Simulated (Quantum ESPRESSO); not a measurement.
## Cs₂RbScF₆ (Fm-3m) under strain

```
CELL_PARAMETERS angstrom
      0.00000     4.75953     4.75953
      4.75953     0.00000     4.75953
      4.75953     4.75953     0.00000
ATOMIC_POSITIONS crystal
  Cs 0.75000 0.75000 0.75000
  Cs 0.25000 0.25000 0.25000
  Rb 0.50000 0.50000 0.50000
  Sc 0.00000 0.00000 0.00000
  F  0.78574 0.21426 0.21426
  F  0.21426 0.78574 0.78574
  F  0.21426 0.78574 0.21426
  F  0.78574 0.21426 0.78574
  F  0.21426 0.21426 0.78574
  F  0.78574 0.78574 0.21426
```
The cell was made here from a computed Materials Project entry: atoms relaxed in the unchanged cell (PBE without dispersion, pw.x of a modified build of Quantum ESPRESSO, symmetry kept). The parent is Cs2RbScF6 in Fm-3m; whether this form has been observed was not checked. Stability against distortions was not tested. The run has no spin polarisation.

The last row's change in full: strained by +2 % along the cube axis and by -1 % across it, atoms relaxed (PBE, pw.x of Quantum ESPRESSO); the other rows go along the same path.

Method: field gradients by PBE PAW (JTH datasets; density from pw.x of Quantum ESPRESSO, gradients reconstructed from it by a script), 22.5 Ha, k-mesh 4×4×4 through Γ. Values are those of the named site's first atom. Cores are frozen. Against all-electron runs on small test molecules, this scheme's |Vzz| missed by −11 % on Sc, −6 to +4 % (−29 % in KF) on F. Cs, Rb had no test against all-electron runs. Spin–orbit coupling is left out, a limit on Cs. The structure is static (0 K, no zero-point motion).

```json
[
 {"axial strain (%)": "-2", "Vzz Cs (a.u.)": "0.019", "Vzz Rb (a.u.)": "-0.290", "Vzz Sc (a.u.)": "-0.101", "Vzz F1 (a.u.)": "0.204", "Vzz F2 (a.u.)": "0.154"},
 {"axial strain (%)": "0", "Vzz Cs (a.u.)": "0.000", "Vzz Rb (a.u.)": "0.000", "Vzz Sc (a.u.)": "0.000", "Vzz F1 (a.u.)": "0.189", "Vzz F2 (a.u.)": "0.189"},
 {"axial strain (%)": "+2", "Vzz Cs (a.u.)": "-0.012", "Vzz Rb (a.u.)": "0.276", "Vzz Sc (a.u.)": "0.090", "Vzz F1 (a.u.)": "0.173", "Vzz F2 (a.u.)": "0.217"}
]
```

As single numbers, gradients under 0.02 a.u. lie near what cutoff and mesh leave (some 0.003 a.u. in our sweeps); these rows share cutoff and mesh counts, so their differences are steadier.
